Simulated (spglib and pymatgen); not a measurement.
Space group P-1 (No. 2); a = 4.7331 Å, b = 4.9781 Å, c = 5.9260 Å, α = 87.07°, β = 83.25°, γ = 86.62°

| atom | site | symmetry | x | y | z |
|---|---|---|---|---|---|
| Cu | 2i | 1 | 0.5014 | 0.2530 | 0.3393 |
| W | 2i | 1 | 0.0081 | 0.7469 | 0.1704 |
| O | 2i | 1 | 0.2508 | 0.5727 | 0.3534 |
| O | 2i | 1 | 0.7837 | 0.4305 | 0.1195 |
| O | 2i | 1 | 0.2702 | 0.0922 | 0.6163 |
| O | 2i | 1 | 0.2156 | 0.0564 | 0.0901 |

Generate every atomic position in the conventional cell.

12 atoms, in fractional coordinates:

| atom | x | y | z |
|---|---|---|---|
| Cu | 0.4986 | 0.7470 | 0.6607 |
| Cu | 0.5014 | 0.2530 | 0.3393 |
| W | 0.0081 | 0.7469 | 0.1704 |
| W | 0.9919 | 0.2531 | 0.8296 |
| O | 0.2508 | 0.5727 | 0.3534 |
| O | 0.7492 | 0.4273 | 0.6466 |
| O | 0.2163 | 0.5695 | 0.8805 |
| O | 0.7837 | 0.4305 | 0.1195 |
| O | 0.2702 | 0.0922 | 0.6163 |
| O | 0.7298 | 0.9078 | 0.3837 |
| O | 0.2156 | 0.0564 | 0.0901 |
| O | 0.7844 | 0.9436 | 0.9099 |

The structure is the DFT-relaxed one (GGA, GGA+U or r2SCAN) of Materials Project entry mp-22773. Analysis: spglib and pymatgen, 0.01 Å.
